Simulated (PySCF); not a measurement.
Precursor series Zr OH-H. Isolated molecules, 0 K electronic values unless said otherwise. One relaxed conformer stands for each flexible species; it need not be the lowest.

Calculation: B3LYP-D3(BJ)/def2-TZVP // PBE-D3(BJ)/def2-SVP (PySCF). B3LYP has the VWN-RPA correlation part, as in Gaussian. 

```csv
species,HOMO (eV),coordination number,charge on the central atom (Mulliken) (e)
0 of 4 OH replaced by H ([Zr(OH)4]),-8.17,4,1.82
1 of 4 OH replaced by H,-7.39,4,1.51
2 of 4 OH replaced by H,-7.47,4,1.24
3 of 4 OH replaced by H ([Zr(OH)(H)3]),-7.85,4,0.99
4 of 4 OH replaced by H,-8.34,4,0.79
```
